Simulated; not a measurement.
Potential energy surface of H2B, doublet: symmetric bend, bond length relaxed. Scanned: H-B-H angle. Other coordinates (B-H bond length) were minimised at PBE0/def2-TZVP.

Methods: CCSDT(Q)/def2-SVP = unnamed code with CCSDT(Q) on UHF/def2-SVP, frozen core; CASSCF(5,6)/def2-SVP; FCI/def2-SVP = full CI/def2-SVP, frozen core.

Energies in kcal/mol, each method relative to its own lowest point.

```csv
a / °,CCSDT(Q)/def2-SVP,"CASSCF(5,6)/def2-SVP",FCI/def2-SVP
169.77,8.3,8.6,8.3
158.05,5.5,5.8,5.5
151.08,3.6,3.9,3.6
141.44,1.3,?,1.3
131.08,0.0,0.0,0.0
118.78,0.8,?,0.8
110.41,3.1,?,3.1
98.28,9.4,8.3,9.4
87.57,18.3,16.7,18.3
79.42,27.3,25.4,27.3
69.73,40.7,38.7,40.7
60,57.5,55.7,57.5
```

Question: Fill in the missing entries.

Answer: 
- 141.44, CASSCF(5,6)/def2-SVP: 1.5
- 118.78, CASSCF(5,6)/def2-SVP: 0.5
- 110.41, CASSCF(5,6)/def2-SVP: 2.5

The scan ran from 180.0 to 60.0; beyond the range shown the relaxed coordinates jump or full CI changes its symmetry label.
